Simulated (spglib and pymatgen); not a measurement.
```yaml
crystal:
  lattice:
    - [3.68019, 0.00000, 0.00000]
    - [-1.84009, 3.18714, 0.00000]
    - [0.00000, 0.00000, 6.02367]
  atoms:
    - { symbol: Ti, position: [0.00000, 0.00000, 0.50000] }
    - { symbol: Ti, position: [0.00000, 0.00000, 0.00000] }
    - { symbol: As, position: [0.66667, 0.33333, 0.75000] }
    - { symbol: As, position: [0.33333, 0.66667, 0.25000] }
```

Give the reciprocal lattice vectors (with 2π) and the volume of the Brillouin zone.

rows in 1/Å:
```
1.7073  0.9857  0.0000
0.0000  1.9714  0.0000
0.0000  0.0000  1.0431
```

Zone volume 3.511 Å⁻³.

How many irreducible k-points remain of a Γ-centred 18×18×8 mesh, with time reversal?

185 of 2592.

The structure is the DFT-relaxed one (GGA, GGA+U or r2SCAN) of Materials Project entry mp-10052. Analysis: spglib and pymatgen, 0.01 Å.
